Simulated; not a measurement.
## What a tighter setting buys: kpoints.mp_grid.grid, Cu₂P₂O₇ (P1, 11 atoms in the cell)

Cell: a = 5.3035 Å, b = 5.3035 Å, c = 4.5760 Å, α = 102.00°, β = 102.00°, γ = 99.87°.

Method: PBEsol, default PAW files made with PBE (plane waves).

Base settings: basis.ecutwfc = 30.9 Ry; kpoints.mp_grid.grid = 4 4 4; hamiltonian.xc = pbesol; hamiltonian.pseudopotentials = {kind: paw} (the program's default PAW files); scf.occupations.method = gaussian; scf.occupations.width = 0.0073 Ry.

Misses are taken against the tightest run, 9 9 10, which need not be fully converged itself. The energy is the free energy per atom.

The count of work is k-points × plane waves × bands × iterations; it is no time, and leaves out set-up, grids and terms that scale otherwise. Core times come from one kind of shared machine and are given to one figure; runs under 30 s give none.

The starting cell comes from a database of published, mostly measured structures (it also holds non-ambient and calculated ones), without a prior relaxation at this level. Its atoms were displaced at random from the sites of space group no. 12. Spin polarisation is off, so a magnetic state, if there is one, cannot be reached. In the base run, with a pressure of about 14 GPa the cell is away from its equilibrium volume at this level. In the base run, forces exceed 1 eV/Å. The program's pressure includes its estimate of the finite-basis (Pulay) stress. The run gives no clean gap (levels at the Fermi energy touch, overlap or are partly filled at this smearing), which alone does not show that the compound is a metal. Without a gap this mesh is coarse (it stands for a supercell whose shortest vector is 18 Å).

The runs (kpoints.mp_grid.grid): 1 1 1 | 1 1 2 | 2 2 2 | 2 2 3 | 4 4 4 | 5 5 6 | 6 6 7 | 7 7 9 | 9 9 10.

### Question
Which is the coarsest setting among those run that, with all tighter ones, holds the energy within 20 meV/atom of the reference, and what does it save?

### Answer
1 1 2, off by 15 meV/atom; it needs 0.0053 of the reference's count of work.

### Question
Which is the coarsest setting among those run that, with all tighter ones, holds the energy within 10 meV/atom of the reference, and what does it save?

### Answer
2 2 2, off by 3.3 meV/atom; it needs 0.021 of the reference's count of work.

### Question
What does the step from 1 1 2 to 2 2 3 buy?

### Answer
It takes the miss in the energy from 15 to 1.7 meV/atom, for 4.5 times the count of work.

```
kpoints.mp_grid.grid  energy less reference (meV/atom)  pressure less reference (GPa)  largest difference in the force on any atom (eV/Å)  count of work / reference  core time / reference (rough)
--------------------  --------------------------------  -----------------------------  --------------------------------------------------  -------------------------  -----------------------------
1 1 1                                            58.06                          -1.10                                               1.644                     0.0021                              –
1 1 2                                           -15.05                          -1.20                                               0.547                     0.0053                              –
2 2 2                                            -3.30                          -0.22                                               0.165                      0.021                              –
2 2 3                                             1.65                           0.01                                               0.110                      0.024                              –
4 4 4                                            -0.10                          -0.01                                               0.014                      0.095                           0.08
5 5 6                                            -0.01                           0.00                                               0.004                       0.19                            0.2
6 6 7                                             0.00                           0.00                                               0.001                       0.32                            0.3
7 7 9                                             0.01                           0.00                                               0.000                       0.54                            0.6
9 9 10                                            0.00                           0.00                                               0.000                        1.0                              1
```

Keys are those of the program.
